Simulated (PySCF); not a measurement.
Gas-phase reaction: BH2Cl + 2 Cl2 → BCl3 + 2 HCl

Energies from PySCF, thermal terms from the rigid-rotor harmonic-oscillator model, ideal gas at 1 bar. † marks an energy on the PBE0/def2-TZVP geometry and frequencies; other levels use their own. 6-31G* has spherical d functions here. All species are closed-shell singlets. B3LYP is the form with VWN-RPA correlation. BH2Cl: computed as isolated molecules; such fragments, hydroxides, amides, oligomers or adducts are transient or little studied in the gas.

B3LYP/6-31G* gives ΔH°(298 K) = -491 kJ.

Question: What do HF/6-31G*, LDA/def2-TZVP†, HF/def2-TZVP† give?

Answer: HF/6-31G*: -525 kJ; LDA/def2-TZVP†: -515 kJ; HF/def2-TZVP†: -510 kJ. For scale, ΔH°(298 K) is -491 kJ at this level, -506 kJ at ωB97M-V/def2-TZVP†, and runs from -606 to -242 kJ over the 20 levels computed († marks an energy on the PBE0/def2-TZVP geometry).
